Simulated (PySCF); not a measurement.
Gas-phase reaction: 2 borazine = 6 BH + 3 N₂H₂

Computed with PySCF and rigid-rotor harmonic-oscillator thermochemistry at 1 bar. † marks an energy on the PBE0/def2-TZVP geometry and frequencies; other levels use their own. MP2 and CCSD(T) freeze the core. 6-31G* has spherical d functions here. All species are closed-shell singlets. MP2 isn't extrapolated to the basis-set limit; its ΔH°(298 K) is 4501.9 kJ in def2-SVP and 4432.9 kJ in def2-TZVPP. CCSD(T) isn't extrapolated to the basis-set limit. The harmonic model lacks anharmonicity and excited electronic states, which grow with temperature; levels with a mode under 35 cm⁻¹ are left out.

ΔH° and ΔS° at 298 K: CCSD(T)/def2-SVP† 4212 kJ, 1110 J/K; HF/6-31G* 4093 kJ, 1113 J/K; HF/def2-TZVP† 4026 kJ, 1110 J/K; MP2/def2-SVP† 4502 kJ, 1110 J/K; MP2/def2-TZVPP† 4433 kJ, 1110 J/K.

Problem. With the heat capacities included, give log10 K (1 bar) at 500, 600, 1000, 1800, 2000 K from CCSD(T)/def2-SVP†, HF/6-31G*, HF/def2-TZVP†, MP2/def2-SVP†, MP2/def2-TZVPP†.

Solution. 
```tsv
T (K)	CCSD(T)/def2-SVP†	HF/6-31G*	HF/def2-TZVP†	MP2/def2-SVP†	MP2/def2-TZVPP†
500	-381.7	-369.1	-362.3	-412.0	-404.8
600	-308.2	-297.6	-292.0	-333.4	-327.4
1000	-161.4	-154.9	-151.7	-176.6	-173.0
1800	-64.3	-60.5	-58.9	-72.8	-70.8
2000	-52.3	-48.8	-47.5	-59.9	-58.1
```
